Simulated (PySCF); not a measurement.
Gas-phase reaction: 2 SiCl2F2 + Cl2 → 2 SiCl3 + 4 F

Computed with PySCF and rigid-rotor harmonic-oscillator thermochemistry at 1 bar. † marks an energy on the PBE0/def2-TZVP geometry and frequencies; other levels use their own. MP2 and CCSD(T) freeze the core. Open shells (unrestricted): SiCl3 (multiplicity 2), F (multiplicity 2); the rest are closed-shell singlets. Spin-orbit splitting is ignored; it lowers the true energy and changes the entropy of F. MP2 isn't extrapolated to the basis-set limit. CCSD(T) isn't extrapolated to the basis-set limit.

| level | ΔH°(298 K), kJ |
|---|---|
| CCSD(T)/def2-TZVPP† | (withheld) |
| HF/def2-TZVP† | 1348 |
| MP2/def2-SVP† | (withheld) |
| MP2/def2-TZVPP† | (withheld) |
| PBE/def2-SVP | (withheld) |
| PBE/def2-TZVP† | 1908 |
| ωB97M-V/def2-TZVP† | 1916 |
| ωB97X-V/def2-TZVP† | 1901 |

**Question.** Complete the blanks.

**Answer.** 
- CCSD(T)/def2-TZVPP†, ΔH°(298 K), kJ: 1878
- MP2/def2-SVP†, ΔH°(298 K), kJ: 1822
- MP2/def2-TZVPP†, ΔH°(298 K), kJ: 1982
- PBE/def2-SVP, ΔH°(298 K), kJ: 1867
